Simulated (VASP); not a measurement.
# InNi2SbO6: structure and properties in VASP, part 6 of 12

Wanted: the relaxed cell of InNi2SbO6 and its properties. The start is a computed cell from the Materials Project.

VASP 6.6.1; PBEsol, DFT+U (Ni d 5 eV), spin-polarised from an antiferromagnetic start; plane waves and PAW (In_d, Ni, Sb, O).

Still holding for the runs below: The magnetic state follows from one typed start and may not be the lowest.

So far, gap on the k-mesh (eV): step 2 (full relaxation (PBEsol + U)) 1.58.

### 6. Density of states (PBEsol + U)

Here the states are counted by energy and projected on the atoms. The mesh is finer than in the run before.

INCAR reads:

```
SYSTEM = InNi2SbO6
PREC = Accurate
ENCUT = 520
EDIFF = 1E-06
NELM = 100
ISMEAR = -5
SIGMA = 0.05
LREAL = .FALSE.
ALGO = Normal
GGA = PS
NBANDS = 67
ISPIN = 2
MAGMOM = 0.003 1.701 -1.707 -0.003 0.005 0.005 0.005 -0.004 -0.004 -0.004
LDAU = .TRUE.
LDAUTYPE = 2
LDAUL = -1 2 -1 -1
LDAUU = 0 5 0 0
LDAUJ = 0 0 0 0
LDAUPRINT = 1
LASPH = .TRUE.
LMAXMIX = 4
LORBIT = 11
LWAVE = .FALSE.
LCHARG = .FALSE.
KPAR = 8
NEDOS = 2001
```

POSCAR reads:

```
InNi2SbO6
1.0
    2.5991060350      1.5006419776      4.6602525691
   -2.5991470921      1.5005708647      4.6602525691
    0.0000410571     -3.0012128423      4.6602525691
In Ni Sb O
1 2 1 6
Direct
    0.2065022235      0.2065022235      0.2065022235
    0.9995977795      0.9995977795      0.9995977795
    0.4944975019      0.4944975019      0.4944975019
    0.6966819362      0.6966819362      0.6966819362
    0.7827743529      0.0912585939      0.4079672835
    0.0912585939      0.4079672835      0.7827743529
    0.4079672835      0.7827743529      0.0912585939
    0.2966428013      0.8790321600      0.6214436973
    0.8790321600      0.6214436973      0.2966428013
    0.6214436973      0.2966428013      0.8790321600
```

KPOINTS reads:

```
Automatic mesh
0
Gamma
9 9 9
0 0 0
```

Potentials, in the order of the species: In_d, Ni, Sb and O (PBE family, release 64).

Run with:

```sh
$ mpirun -np 8 vasp_std
```

What it wrote:

```text
[... set-up lines as in an earlier step ...]
 entering main loop
       N       E                     dE             d eps       ncg     rms          rms(c)
DAV:   1     0.868286078188E+03    0.86829E+03   -0.30509E+04 34167   0.136E+03
DAV:   2     0.870490747702E+02   -0.78124E+03   -0.69312E+03 34100   0.391E+02
DAV:   3    -0.585785466975E+02   -0.14563E+03   -0.13809E+03 37172   0.164E+02
DAV:   4    -0.661933980787E+02   -0.76149E+01   -0.75350E+01 39024   0.406E+01
DAV:   5    -0.663555724069E+02   -0.16217E+00   -0.16208E+00 42016   0.621E+00    0.303E+01
DAV:   6    -0.607979054338E+02    0.55577E+01   -0.76491E+01 50800   0.783E+01    0.340E+01
DAV:   7    -0.600310951638E+02    0.76681E+00   -0.11849E+01 43118   0.509E+01    0.139E+01
DAV:   8    -0.603140332604E+02   -0.28294E+00   -0.25606E+00 45960   0.121E+01    0.898E+00
DAV:   9    -0.604175054165E+02   -0.10347E+00   -0.36343E-01 40662   0.689E+00    0.366E+00
DAV:  10    -0.604425837636E+02   -0.25078E-01   -0.63078E-02 50816   0.382E+00    0.110E+00
DAV:  11    -0.604457364502E+02   -0.31527E-02   -0.47966E-02 37130   0.123E+00    0.795E-01
DAV:  12    -0.604477569064E+02   -0.20205E-02   -0.21030E-03 49624   0.659E-01    0.236E-01
DAV:  13    -0.604480542515E+02   -0.29735E-03   -0.96345E-04 44658   0.207E-01    0.743E-02
DAV:  14    -0.604480566451E+02   -0.23936E-05   -0.23708E-04 37824   0.115E-01    0.468E-02
DAV:  15    -0.604480766744E+02   -0.20029E-04   -0.56457E-05 40576   0.794E-02    0.233E-02
DAV:  16    -0.604480865904E+02   -0.99159E-05   -0.21515E-05 42794   0.351E-02    0.122E-02
DAV:  17    -0.604480906769E+02   -0.40865E-05   -0.46312E-06 32648   0.147E-02    0.856E-03
DAV:  18    -0.604480960896E+02   -0.54127E-05   -0.87884E-06 25080   0.197E-02    0.563E-03
DAV:  19    -0.604480996457E+02   -0.35560E-05   -0.76864E-06 28630   0.168E-02    0.417E-03
DAV:  20    -0.604481019326E+02   -0.22870E-05   -0.56500E-06 25576   0.145E-02    0.308E-03
DAV:  21    -0.604481035924E+02   -0.16598E-05   -0.62482E-06 25643   0.141E-02    0.206E-03
DAV:  22    -0.604481043648E+02   -0.77236E-06   -0.46009E-06 25304   0.127E-02
   1 F= -.60448104E+02 E0= -.60448104E+02  d E =0.000000E+00  mag=     0.0000
```

Wall time 3.6 min (8 MPI ranks of Intel Xeon 6975P-C (Granite Rapids), shared host); peak memory 10 GiB; 29 min of CPU time.

Parts of OUTCAR (step 6):

```text
   k-points           NKPTS =    125   k-points in BZ     NKDIM =    125   number of bands    NBANDS=     67

   NELECT =      74.0000    total number of electrons

atom =   2  type =  2  l = 2

 onsite density matrix

spin component  1

spin component  2

  0.6977  0.3665  0.0000  0.0855  0.0000
  0.3665  0.4650  0.0000 -0.0000  0.0855
  0.0000  0.0000  0.9741 -0.0000  0.0000
  0.0855 -0.0000 -0.0000  0.4650 -0.3665
  0.0000  0.0855  0.0000 -0.3665  0.6977

 occupancies and eigenvectors

  o =  0.1875  v =  0.0000  0.0000  0.0000  0.0000  0.0000 -0.3340  0.2899 -0.0000  0.7508  0.4907      0.0000  0.0000  0.0000  0.0000  0.0000  0.0000  0.0000  0.0000  0.0000  0.0000
  o =  0.1875  v =  0.0000  0.0000  0.0000  0.0000  0.0000  0.4907 -0.7508 -0.0000  0.2899  0.3340      0.0000  0.0000  0.0000  0.0000  0.0000  0.0000  0.0000  0.0000  0.0000  0.0000
  o =  0.9741  v =  0.0000  0.0000  0.0000  0.0000  0.0000 -0.0000 -0.0000  1.0000  0.0000 -0.0000      0.0000  0.0000  0.0000  0.0000  0.0000  0.0000  0.0000  0.0000  0.0000  0.0000
  o =  0.9753  v =  0.0000  0.0000  0.0000  0.0000  0.0000  0.4526  0.2136 -0.0000  0.5538 -0.6655      0.0000  0.0000  0.0000  0.0000  0.0000  0.0000  0.0000  0.0000  0.0000  0.0000
  o =  0.9753  v =  0.0000  0.0000  0.0000  0.0000  0.0000 -0.6655 -0.5538 -0.0000  0.2136 -0.4526      0.0000  0.0000  0.0000  0.0000  0.0000  0.0000  0.0000  0.0000  0.0000  0.0000
  o =  0.9765  v = -0.0000 -0.0000  1.0000  0.0000 -0.0000  0.0000  0.0000  0.0000  0.0000  0.0000      0.0000  0.0000  0.0000  0.0000  0.0000  0.0000  0.0000  0.0000  0.0000  0.0000
  o =  0.9771  v =  0.4619  0.2214 -0.0000  0.5739 -0.6390  0.0000  0.0000  0.0000  0.0000  0.0000      0.0000  0.0000  0.0000  0.0000  0.0000  0.0000  0.0000  0.0000  0.0000  0.0000
  o =  0.9771  v = -0.6390 -0.5739 -0.0000  0.2214 -0.4619  0.0000  0.0000  0.0000  0.0000  0.0000      0.0000  0.0000  0.0000  0.0000  0.0000  0.0000  0.0000  0.0000  0.0000  0.0000
  o =  1.0348  v =  0.3603 -0.2837 -0.0000 -0.7356 -0.4986  0.0000  0.0000  0.0000  0.0000  0.0000      0.0000  0.0000  0.0000  0.0000  0.0000  0.0000  0.0000  0.0000  0.0000  0.0000
  o =  1.0348  v = -0.4986  0.7356 -0.0000 -0.2837 -0.3603  0.0000  0.0000  0.0000  0.0000  0.0000      0.0000  0.0000  0.0000  0.0000  0.0000  0.0000  0.0000  0.0000  0.0000  0.0000

atom =   3  type =  2  l = 2

 onsite density matrix

spin component  1

spin component  2

  0.9934  0.0246  0.0000 -0.0039  0.0000
  0.0246  1.0117  0.0000 -0.0000 -0.0039
  0.0000  0.0000  0.9793 -0.0000  0.0000
 -0.0039 -0.0000 -0.0000  1.0117 -0.0246
  0.0000 -0.0039  0.0000 -0.0246  0.9934

 occupancies and eigenvectors

  o =  0.1794  v =  0.1440  0.2943  0.0000  0.7625 -0.5580  0.0000  0.0000  0.0000  0.0000  0.0000      0.0000  0.0000  0.0000  0.0000  0.0000  0.0000  0.0000  0.0000  0.0000  0.0000
  o =  0.1794  v =  0.5580  0.7625 -0.0000 -0.2943  0.1440  0.0000  0.0000  0.0000  0.0000  0.0000      0.0000  0.0000  0.0000  0.0000  0.0000  0.0000  0.0000  0.0000  0.0000  0.0000
  o =  0.9737  v = -0.2041  0.2074 -0.0000  0.5376  0.7914  0.0000  0.0000  0.0000  0.0000  0.0000      0.0000  0.0000  0.0000  0.0000  0.0000  0.0000  0.0000  0.0000  0.0000  0.0000
  o =  0.9737  v =  0.7914 -0.5376 -0.0000  0.2074  0.2041  0.0000  0.0000  0.0000  0.0000  0.0000      0.0000  0.0000  0.0000  0.0000  0.0000  0.0000  0.0000  0.0000  0.0000  0.0000
  o =  0.9760  v =  0.0000  0.0000  0.0000  0.0000  0.0000 -0.1728  0.2060 -0.0000  0.5339  0.8017      0.0000  0.0000  0.0000  0.0000  0.0000  0.0000  0.0000  0.0000  0.0000  0.0000
  o =  0.9760  v =  0.0000  0.0000  0.0000  0.0000  0.0000  0.8017 -0.5339 -0.0000  0.2060  0.1728      0.0000  0.0000  0.0000  0.0000  0.0000  0.0000  0.0000  0.0000  0.0000  0.0000
  o =  0.9772  v = -0.0000  0.0000 -1.0000 -0.0000 -0.0000  0.0000  0.0000  0.0000  0.0000  0.0000      0.0000  0.0000  0.0000  0.0000  0.0000  0.0000  0.0000  0.0000  0.0000  0.0000
  o =  0.9793  v =  0.0000  0.0000  0.0000  0.0000  0.0000  0.0000 -0.0000  1.0000  0.0000  0.0000      0.0000  0.0000  0.0000  0.0000  0.0000  0.0000  0.0000  0.0000  0.0000  0.0000
  o =  1.0291  v =  0.0000  0.0000  0.0000  0.0000  0.0000  0.1206  0.2952 -0.0000  0.7651 -0.5594      0.0000  0.0000  0.0000  0.0000  0.0000  0.0000  0.0000  0.0000  0.0000  0.0000
  o =  1.0291  v =  0.0000  0.0000  0.0000  0.0000  0.0000 -0.5594 -0.7651 -0.0000  0.2952 -0.1206      0.0000  0.0000  0.0000  0.0000  0.0000  0.0000  0.0000  0.0000  0.0000  0.0000

 E-fermi :   5.8975

 k-point     2 :       0.1111    0.0000    0.0000
  band No.  band energies     occupation
    ...
     33       4.9028      1.00000
     34       5.0065      1.00000
     35       5.1401      1.00000
     36       5.7413      1.00000
     37       5.7997      1.00000
     38       7.7713      0.00000
     39       9.7615      0.00000
     40       9.7999      0.00000
     41      11.1316      0.00000
     42      13.2226      0.00000
    ...

 k-point     3 :       0.2222    0.0000    0.0000
  band No.  band energies     occupation
    ...
     33       4.7031      1.00000
     34       4.8956      1.00000
     35       5.0671      1.00000
     36       5.6645      1.00000
     37       5.8358      1.00000
     38       8.3845      0.00000
     39       9.7252      0.00000
     40       9.7881      0.00000
     41      11.2183      0.00000
     42      13.0249      0.00000
    ...

  Total        0.0008615      0.0008615     -0.0226610     -0.0003141      0.0000000      0.0000000
  in kB        0.0126564      0.0126564     -0.3329155     -0.0046149      0.0000000      0.0000000
  external PRESSURE =      -0.1025343 kB  Pullay stress =       0.0000000 kB

 POSITION                                       TOTAL-FORCE (eV/Angst)
 -----------------------------------------------------------------------------------
      0.00000     -0.00000      2.88706         0.000000     -0.000000      0.005801
      0.00000     -0.00000     13.97513        -0.000000     -0.000000      0.003526
      0.00000     -0.00000      6.91345        -0.000000      0.000000     -0.006648
      0.00000      0.00000      9.74014        -0.000000     -0.000000     -0.000241
      1.79734      0.08721      5.97444         0.005012      0.001314     -0.000670
     -0.82314     -1.60014      5.97444        -0.001368     -0.004997     -0.000670
     -0.97419      1.51293      5.97444        -0.003644      0.003683     -0.000670
     -1.51370     -0.10088      8.37503        -0.001087     -0.003329     -0.000142
      0.66949      1.36134      8.37503        -0.002339      0.002606     -0.000142
      0.84422     -1.26046      8.37503         0.003426      0.000723     -0.000142
 -----------------------------------------------------------------------------------
    total drift:                               -0.000000     -0.000000     -0.000582

  FREE ENERGIE OF THE ION-ELECTRON SYSTEM (eV)
  ---------------------------------------------------
  free  energy   TOTEN  =       -60.4481043648 eV

  energy  without entropy=      -60.4481043648  energy(sigma->0) =      -60.44810436

[... 12 parts as in an earlier step ...]

[... 12 further parts left out ...]
```

Numbers from this step:

```
irreducible k-points : 125
Fermi energy         : 5.897 eV
pressure             : -0.01025 GPa
valence top at k     : -0.4444, 0, -0.1111
gap on the k-mesh    : 1.568 eV
```

The density of states has structure finer than the step of the table below, so its rows give means over 1 eV, whole bins alone (the curve runs from -12.0 to 8.47 eV). Peaks (eV: height): total up -2.1: 7.27, -1.9: 8.22, -1.7: 7.92, -0.1: 8.91; total down -5.5: 7.51, -1.7: 7.17, -1.4: 9.14, 4.0: 7.38; O p up -1.4: 3.44, -1.0: 3.72, -0.8: 3.46, -0.1: 4.83; O p down -1.4: 4.74, -1.2: 3.57, -1.0: 3.16, -0.8: 2.91; Ni d up -2.1: 2.90, -1.9: 3.16, -1.7: 3.28, 3.8: 4.73.

States under -12.0 eV and over 8.5 eV are left out. Table of density of states by energy, zero at the valence-band top; means over each step; 7 of 20 lines; values in states/eV/cell:

| energy (eV) | total up | total down | O p up | O p down | Ni d up | Ni d down | Ni p up |
| --- | --- | --- | --- | --- | --- | --- | --- |
| -10 | 0 | 0 | 0 | 0 | 0 | 0 | 0 |
| -9 | 0.221 | 0.247 | 0.0588 | 0.0654 | 0.00647 | 0.00858 | 7.4e-4 |
| -8 | 0.779 | 0.753 | 0.198 | 0.190 | 0.0248 | 0.0331 | 0.00400 |
| -7 | 0.216 | 0.218 | 0.0783 | 0.0788 | 0.0247 | 0.0261 | 0.00264 |
| -6 | 2.22 | 2.44 | 0.737 | 0.779 | 0.624 | 0.773 | 0.0260 |
| -5 | 3.40 | 2.93 | 1.15 | 0.975 | 1.07 | 0.924 | 0.0458 |
| -4 | 2.92 | 3.31 | 1.06 | 1.17 | 0.864 | 1.01 | 0.0623 |
| -3 | 4.46 | 4.31 | 1.47 | 1.43 | 1.90 | 1.78 | 0.0813 |
| -2 | 5.63 | 5.62 | 2.27 | 2.37 | 2.09 | 1.97 | 0.101 |
| -1 | 4.18 | 4.44 | 2.22 | 2.31 | 1.01 | 1.15 | 0.0553 |
| 0 | 1.98 | 1.75 | 1.04 | 0.909 | 0.570 | 0.520 | 0.0163 |
| 1 | 0 | 0 | 0 | 0 | 0 | 0 | 0 |
| 2 | 0.0588 | 0.0544 | 0.0173 | 0.0160 | 0.00170 | 9.4e-4 | 4.0e-4 |
| 3 | 0.750 | 0.387 | 0.176 | 0.120 | 0.284 | 0.0585 | 0.00452 |
| 4 | 2.19 | 2.56 | 0.438 | 0.499 | 1.32 | 1.52 | 0.0127 |
| 5 | 0.972 | 0.958 | 0.311 | 0.306 | 0.0379 | 0.0430 | 0.00594 |
| 6 | 0.0290 | 0.0429 | 0.00986 | 0.0147 | 7.9e-4 | 0.00168 | 1.1e-4 |
| 7 | 1.31 | 1.30 | 0.202 | 0.201 | 0.0174 | 0.0193 | 0.0352 |

The gap on this mesh is 1.57 eV. In the top eV of the valence band the largest shares in the PAW spheres are O p 53 % and Ni d 27 %; in the lowest eV of the conduction band, O p 30 %, O s 15 % and Sb s 14 %. The rest lies in smaller channels or between the spheres.

(Continued in part 7 of 12.)

[Lines on the potential files, build, host, timing and source positions are cut from VASP's logs without a mark.]

[Logs are printed without paths, hosts, clocks, repeated set-up lines and the standing remarks that a program may print on its own settings, such as how far it seeks lower states.]

[Hosts, paths, dates, database ids (printed as entryN), source tags and the programs' standing remarks are cut or masked in the printed files.]

[A measured line is paired with the nearest computed mode of its activity, which favours agreement.]

[In band tables of VASP the shares of atoms and orbitals are scaled to a sum of 1 inside the atoms' spheres.]
